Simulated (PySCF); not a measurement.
Gas-phase reaction: AlCl₃.NH₃ + H ⇌ AlH + NH₃ + 3 Cl

Energies from PySCF, thermal terms from the rigid-rotor harmonic-oscillator model, ideal gas at 1 bar. † marks an energy on the PBE0/def2-TZVP geometry and frequencies. MP2 freezes the core. Open shells (unrestricted): H (multiplicity 2), Cl (multiplicity 2); the rest are closed-shell singlets. Spin-orbit splitting is ignored; it lowers the true energy and changes the entropy of Cl. Adducts (AlCl₃.NH₃) have no counterpoise correction, and HF, PBE, BLYP, B3LYP and PBE0 lack dispersion. MP2 isn't extrapolated to the basis-set limit.

```
level               ΔH°(298 K), kJ
------------------  --------------
MP2/def2-SVP†                 1153
PBE/def2-TZVP†          (withheld)
PBE0/def2-QZVP†               1141
r2SCAN/def2-TZVP†       (withheld)
ωB97X-V/def2-TZVP†            1156
```

Task: What belongs in the gaps?

Result: 
- PBE/def2-TZVP†, ΔH°(298 K), kJ: 1138
- r2SCAN/def2-TZVP†, ΔH°(298 K), kJ: 1184
